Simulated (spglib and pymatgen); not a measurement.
**Fe2P3H3O9 structure problem**

Space group P6₃/m (No. 176); a = b = 8.1598 Å, c = 7.4891 Å, α = β = 90.00°, γ = 120.00°

```tsv
atom	site	symmetry	x	y	z
Fe	4f	3..	0.6667	0.3333	0.0492
H	6h	m..	0.1816	0.1615	0.2500
P	6h	m..	0.3101	0.3572	0.2500
O	12i	1	0.2725	0.4346	0.0784
O	6h	m..	0.6173	0.1300	0.2500
```

Problem. Compute the powder pattern for Fe Kα radiation (λ = 1.93735 Å).

Solution. Simulated powder pattern, Fe Kα, λ = 1.93735 Å (kinematic, ideal powder, no thermal factors, no anomalous dispersion; the 30 strongest lines at most, above 1 %, up to 2θ = 90°):

```
2θ (°)  d (Å)  I/Imax (%)                    hkl
------  -----  ----------  ---------------------
15.76   7.067         100             (1 0 -1 0)
21.73   5.140         3.9             (1 0 -1 1)
27.47   4.080          13             (1 1 -2 0)
31.37   3.583          53             (1 1 -2 1)
31.82   3.533          10             (2 0 -2 0)
34.05   3.309         6.3             (1 0 -1 2)
35.29   3.196          21             (2 0 -2 1)
41.11   2.759          35             (1 1 -2 2)
42.53   2.671         7.4  (1 2 -3 0)+(2 1 -3 0)
44.29   2.570         9.3             (2 0 -2 2)
45.29   2.516         3.3             (1 2 -3 1)
48.56   2.356          13             (3 0 -3 0)
51.07   2.247         3.6             (3 0 -3 1)
54.12   2.129         2.8             (1 1 -2 3)
56.73   2.039         7.4             (2 0 -2 3)
59.24   1.960         4.1  (1 3 -4 0)+(3 1 -4 0)
62.31   1.872         2.0                 (0004)
64.16   1.824          14  (1 2 -3 3)+(2 1 -3 3)
65.47   1.791          10             (2 2 -4 2)
67.81   1.736         7.9  (3 1 -4 2)+(1 3 -4 2)
73.38   1.621         2.7  (3 2 -5 0)+(2 3 -5 0)
75.37   1.584         2.8  (3 2 -5 1)+(2 3 -5 1)
77.83   1.542         6.8  (1 4 -5 0)+(4 1 -5 0)
77.86   1.542          10  (3 1 -4 3)+(1 3 -4 3)
81.25   1.488         2.2  (2 3 -5 2)+(3 2 -5 2)
82.74   1.466         3.0             (3 0 -3 4)
84.40   1.442         3.4             (4 0 -4 3)
85.59   1.426         8.0  (1 4 -5 2)+(4 1 -5 2)
87.09   1.406         2.6             (1 1 -2 5)
89.24   1.379         5.2             (2 0 -2 5)
```

Coordinates from mp-23972 of the Materials Project (computed, not measured). (spglib and pymatgen; tolerance 0.01 Å.)
